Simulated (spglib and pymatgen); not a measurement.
LuVO4: a form to analyse

A powder of LuVO$_{4}$ is tetragonal.

Simulated powder pattern, Cu Kα, λ = 1.54184 Å (kinematic, ideal powder, no thermal factors, no anomalous dispersion; the 18 strongest lines at most, above 1 %, up to 2θ = 90°):

```csv
2θ (°),I/Imax (%)
19.74,38
30.42,100
30.59,10
32.93,15
36.38,20
41.73,17
45.56,7.6
48.25,12
49.88,30
52.40,13
57.25,17
61.81,27
63.30,12
80.66,7.2
81.31,12
85.27,5.3
86.59,5.2
88.55,5.5
```

**Question.** Assign Miller indices and find the cell.

**Answer.** Centring I, a = b = 4.938 Å, c = 10.878 Å, α = β = γ = 90.00°. Lines: 19.74° (101), 30.42° (112), 30.59° (103), 32.93° (004), 36.38° (200), 41.73° (121)+(211), 45.56° (105), 48.25° (213)+(123), 49.88° (204), 52.40° (220), 57.25° (116), 61.81° (312)+(132), 63.30° (224), 80.66° (208), 81.31° (136)+(316), 85.27° (332), 86.59° (404), 88.55° (240)+(420). The structure behind the pattern has space group I4₁/a, origin choice 1 (No. 88); the lines alone need not fix it.

Coordinates from mp-19295 of the Materials Project (computed, not measured). Worked out with spglib and pymatgen to 0.01 Å.
